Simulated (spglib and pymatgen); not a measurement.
# Ho3Ga2 in I4/mcm

```cif
data_Ga32Ho48
_chemical_formula_sum 'Ho48 Ga32'
_space_group_name_H-M_alt 'I4/mcm'
_space_group_IT_number 140
_space_group_name_Hall '-I 4 2c'
_cell_length_a 11.41922
_cell_length_b 11.41922
_cell_length_c 14.60765
_cell_angle_alpha 90.000
_cell_angle_beta 90.000
_cell_angle_gamma 90.000
loop_
_atom_site_label
_atom_site_type_symbol
_atom_site_symmetry_multiplicity
_atom_site_Wyckoff_symbol
_atom_site_fract_x
_atom_site_fract_y
_atom_site_fract_z
_atom_site_occupancy
Ho1 Ho 8 g 0.00000 0.50000 0.14687 1
Ho2 Ho 8 h 0.33160 0.16840 0.00000 1
Ho3 Ho 32 m 0.06694 0.20209 0.13545 1
Ga1 Ga 4 a 0.00000 0.00000 0.25000 1
Ga2 Ga 4 c 0.00000 0.00000 0.00000 1
Ga3 Ga 8 h 0.11760 0.38240 0.00000 1
Ga4 Ga 16 l 0.32239 0.17761 0.20141 1
```

Problem. Do the factor-group analysis of the Γ-point phonons.

Solution. Point group 4/mmm, 40 atoms in the primitive cell, 120 modes. Γ = 8A1g + 7A2g + 6B1g + 8B2g + 14Eg + 5A1u + 10A2u + 8B1u + 4B2u + 18Eu. Acoustic: A2u + Eu. IR active: 9A2u + 17Eu. Raman active: 8A1g + 6B1g + 8B2g + 14Eg. Silent: 7A2g + 5A1u + 8B1u + 4B2u. (Labels as in phonopy's character tables, standard setting.)

Structure: Materials Project mp-1197194, relaxed with DFT. (spglib and pymatgen; tolerance 0.01 Å.)
